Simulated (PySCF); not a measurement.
Gas-phase reaction: BH2F + BCl3 + ClF ⇌ 2 HF + 2 BCl2

Energies from PySCF, thermal terms from the rigid-rotor harmonic-oscillator model, ideal gas at 1 bar. † marks an energy on the PBE0/def2-TZVP geometry and frequencies; other levels use their own. MP2 and CCSD(T) freeze the core. 6-31G* has spherical d functions here. Open shells (unrestricted): BCl2 (multiplicity 2); the rest are closed-shell singlets. B3LYP is the form with VWN-RPA correlation. BH2F: computed as isolated molecules; such fragments, hydroxides, amides, oligomers or adducts are transient or little studied in the gas. MP2 isn't extrapolated to the basis-set limit. CCSD(T) isn't extrapolated to the basis-set limit.

```csv
level,"ΔH°(298 K), kJ"
B3LYP/6-31G*,___
CCSD(T)/def2-SVP†,___
HF/6-31G*,___
MP2/def2-TZVPP†,147
PBE/def2-TZVP†,168
PBE0/def2-TZVP,157
r2SCAN/def2-TZVP†,___
ωB97X-V/def2-TZVP†,200
```

Problem. Complete the blanks.

Solution. 
- B3LYP/6-31G*, ΔH°(298 K), kJ: 264
- CCSD(T)/def2-SVP†, ΔH°(298 K), kJ: 170
- HF/6-31G*, ΔH°(298 K), kJ: 146
- r2SCAN/def2-TZVP†, ΔH°(298 K), kJ: 146
